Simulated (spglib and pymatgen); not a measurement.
## AlV structure problem

An unreduced description of a crystal follows.

```xyz
4
Lattice="1.7682 -1.9561 4.0544 0.0000 -3.9122 4.0544 1.7682 -1.9561 -4.0544" Properties=species:S:1:pos:R:3 pbc="T T T"
Al     1.7135    -3.7577     3.2063
Al     1.7135    -3.7577    -0.8481
V      1.7135    -5.7138     5.2335
V      1.7135    -5.7138     1.1791
```

Problem. Determine the space group and list the independent atoms.

Solution. Orthorhombic, point group mmm, Pearson symbol oS4; the primitive cell holds 2 atoms. Sites, in one of the equivalent choices of origin:

Space group Cmmm (No. 65); a = 3.5363 Å, b = 3.9122 Å, c = 4.0544 Å, α = β = γ = 90.00°

| atom | site | symmetry | x | y | z |
|---|---|---|---|---|---|
| Al | 2a | mmm | 0.0000 | 0.0000 | 0.0000 |
| V | 2c | mmm | 0.0000 | 0.5000 | 0.5000 |

Coordinates from mp-1228001 of the Materials Project (computed, not measured). (spglib and pymatgen; tolerance 0.01 Å.)
